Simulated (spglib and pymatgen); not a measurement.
Space group P6₃/m (No. 176); a = 7.3177 Å, b = 7.3177 Å, c = 10.5454 Å, α = 90.00°, β = 90.00°, γ = 120.00°

```json
[
 {"atom": "Cs", "site": "4f", "symmetry": "3..", "x": "0.3333", "y": "0.6667", "z": "0.0587"},
 {"atom": "Ti", "site": "2b", "symmetry": "-3..", "x": "0.0000", "y": "0.0000", "z": "0.0000"},
 {"atom": "Ge", "site": "6h", "symmetry": "m..", "x": "0.3696", "y": "0.2272", "z": "0.2500"},
 {"atom": "O", "site": "12i", "symmetry": "1", "x": "0.2388", "y": "0.2008", "z": "0.1073"},
 {"atom": "O", "site": "6h", "symmetry": "m..", "x": "0.4959", "y": "0.0706", "z": "0.2500"}
]
```

Question: Describe the stacking of atomic layers parallel to (001) and the surface mesh of an ideal cut.

Answer: Surface mesh 7.318 Å × 7.318 Å, angle 120.0°, area 46.38 Å². The stacking repeats (up to a lateral shift) every 10.545 Å. Layers (atoms within 0.1 Å grouped), per mesh:

```csv
layer,height (Å),atoms,formal charge,gap to next (Å)
1,0.00,O3,-6,0.51
2,0.51,Cs,+1,0.62
3,1.13,Ti,+4,0.62
4,1.75,Cs,+1,0.51
5,2.26,O3,-6,1.50
6,3.77,Ge3 O3,+6,1.50
7,5.27,O3,-6,0.51
8,5.79,Cs,+1,0.62
9,6.40,Ti,+4,0.62
10,7.02,Cs,+1,0.51
11,7.54,O3,-6,1.50
12,9.04,Ge3 O3,+6,1.50
```

With formal charges Cs +1, Ti +4, Ge +4, O -2: every repeat unit of whole layers carries a dipole, Tasker type III (polar); the ideal cut needs charge compensation.

Coordinates from mp-16805 of the Materials Project (computed, not measured). Worked out with spglib and pymatgen to 0.01 Å.
